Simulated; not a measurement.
Consider the energy of the free Ni(111) sheet (cell A) over Ni (fcc, Fm-3m). Reaction: 2 Ni (fcc) → cell A. The sign is products less reactants. The value is per atom of the right-hand side.

Cell A: a sheet of composition Ni2 laid out as a (111) plane of Ni (fcc, Fm-3m), 2 atoms, hexagonal cell of 2.49 Å (5.4 Å²), symmetry P-3m1, 2.0 Å thick under 16 Å of vacuum, in-plane vectors held at the crystal's; planes from bottom to top: Ni × 2; all atoms within 0.5 Å of the crystal's sites, so no reconstruction; a model cell; spin state with PBE: parallel moments, net moment 1.4 μB a cell, k-point mesh 21×21×1.
```
Ni
1.0
    2.48957     0.00000     0.00000
    1.24478     2.15603     0.00000
    0.00000     0.00000    18.03272
Ni
2
Direct
  0.66667   0.66667   0.44516
  0.00000   0.00000   0.55484
```

Reference: Ni (fcc, Fm-3m), 1 atom in the cell; spin state with PBE: net moment 0.6 μB a cell, k-point mesh 30×30×30 on the run's own vectors. Conventional cell: a = b = c = 3.5206 Å, α = β = γ = 90.00°.

Plane-wave PAW calculations with the program, its default PAW set, cutoff 420 eV, 500 eV for r2SCAN. The structures are at rest with PBE, within the held lattices; other levels are single points on them. Neutral cells; Fermi-Dirac smearing of at most 0.10 eV in the solids, energies taken to zero width. The lattices are those relaxed with PBE or held as stated, so at other levels the solids can be strained, which adds to the spread. A dispersion term (D3(BJ), or D4 for r2SCAN) was computed beside these levels and is taken off wherever the name lacks it. Static lattices, no vibrational contributions. No search over spin orders was made beyond those shown. The state moves with the level: A has a net moment of 1.7 μB with r2SCAN and 1.4 μB with PBE. Cell A has symmetry P-3m1 and got no random move, so less symmetric positions, which may lie lower, weren't tried.

**Question.** What is the computed value (PBE)?

**Answer.** 644 meV/atom, for 2 Ni (fcc) → cell A.

**Question.** What do the other levels give, and how wide is the spread?

**Answer.** 
```csv
Level,value (meV/atom),less PBE
r2SCAN,718,74
```

The levels span 74 meV/atom, from PBE (644) to r2SCAN (718).
